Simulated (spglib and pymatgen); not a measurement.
The cell below is in an arbitrary setting: basis, origin, orientation and order of atoms are not standard.

```yaml
crystal:
  lattice:
    - [1.86522, 8.28117, 0.81324]
    - [3.40011, -5.68388, 5.37131]
    - [4.91726, 3.85305, -5.80454]
  atoms:
    - { symbol: Cu, position: [0.68254, 0.97356, 0.67381] }
    - { symbol: Cu, position: [0.43850, 0.72952, 0.42977] }
    - { symbol: Cu, position: [0.06052, 0.10750, 0.55179] }
    - { symbol: Cu, position: [0.23463, 0.93339, 0.22590] }
    - { symbol: Cu, position: [0.88641, 0.58517, 0.87768] }
    - { symbol: Cu, position: [0.92658, 0.72952, 0.42977] }
    - { symbol: Cu, position: [0.06052, 0.60750, 0.05179] }
    - { symbol: Cu, position: [0.43850, 0.24144, 0.42977] }
    - { symbol: Cu, position: [0.19446, 0.48548, 0.67381] }
    - { symbol: Cu, position: [0.06052, 0.60750, 0.55179] }
    - { symbol: Cu, position: [0.68254, 0.48548, 0.18573] }
    - { symbol: Cu, position: [0.88641, 0.28161, 0.57412] }
    - { symbol: Cu, position: [0.23463, 0.62983, 0.22590] }
    - { symbol: Cu, position: [0.56052, 0.60750, 0.55179] }
    - { symbol: Cu, position: [0.53819, 0.93339, 0.22590] }
    - { symbol: Cu, position: [0.23463, 0.93339, 0.52946] }
    - { symbol: Cu, position: [0.43850, 0.72952, 0.91785] }
    - { symbol: Cu, position: [0.56052, 0.10750, 0.05179] }
    - { symbol: Cu, position: [0.56052, 0.60750, 0.05179] }
    - { symbol: Cu, position: [0.58285, 0.28161, 0.87768] }
    - { symbol: Cu, position: [0.68254, 0.48548, 0.67381] }
    - { symbol: Cu, position: [0.56052, 0.10750, 0.55179] }
    - { symbol: Cu, position: [0.88641, 0.28161, 0.87768] }
    - { symbol: Yb, position: [0.84292, 0.32510, 0.26939] }
    - { symbol: Yb, position: [0.84292, 0.88990, 0.83419] }
    - { symbol: Yb, position: [0.27812, 0.32510, 0.83419] }
    - { symbol: Yb, position: [0.27812, 0.32510, 0.26939] }
    - { symbol: Yb, position: [0.27812, 0.88990, 0.83419] }
    - { symbol: Yb, position: [0.84292, 0.88990, 0.26939] }
```

### Question
Find the space group, the conventional cell and the occupied Wyckoff positions.

### Answer
Cubic, point group m-3m, Pearson symbol cF116; the primitive cell holds 29 atoms. Sites, in one of the equivalent choices of origin:

Space group Fm-3m (No. 225); a = b = c = 12.060 Å, α = β = γ = 90.00°

```tsv
atom	site	symmetry	x	y	z
Yb	24e	4m.m	0.0000	0.0000	0.2824
Cu	4a	m-3m	0.0000	0.0000	0.0000
Cu	24d	m.mm	0.0000	0.2500	0.2500
Cu	32f	.3m	0.1220	0.1220	0.1220
Cu	32f	.3m	0.3259	0.3259	0.3259
```

Structure: Materials Project mp-1193632, relaxed with DFT. Worked out with spglib and pymatgen to 0.01 Å.
